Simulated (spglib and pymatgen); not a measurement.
**NdAlO₃ in R-3c**

Space group R-3c, hexagonal axes (No. 167); a = 5.3310 Å, b = 5.3310 Å, c = 12.8897 Å, α = 90.00°, β = 90.00°, γ = 120.00°

```
atom  site  symmetry       x       y       z
----  ----  --------  ------  ------  ------
Nd      6a        32  0.0000  0.0000  0.2500
Al      6b       -3.  0.0000  0.0000  0.0000
O      18e        .2  0.5491  0.5491  0.2500
```

Task: What layers does a cut along (012) meet, and what is the surface unit cell?

Result: Surface mesh 5.285 Å × 5.331 Å, angle 90.0°, area 28.18 Å². The stacking repeats (up to a lateral shift) every 3.753 Å. Layers (atoms within 0.1 Å grouped), per mesh:

```csv
layer,height (Å),atoms,formal charge,gap to next (Å)
1,0.00,O2,-4,0.18
2,0.18,Al2,+6,0.18
3,0.37,O2,-4,1.69
4,2.06,Nd2 O2,+2,1.69
```

With formal charges Nd +3, Al +3, O -2: every repeat unit of whole layers carries a dipole, Tasker type III (polar); the ideal cut needs charge compensation.

Structure: Materials Project mp-5899, relaxed with DFT. Analysis: spglib and pymatgen, 0.01 Å.
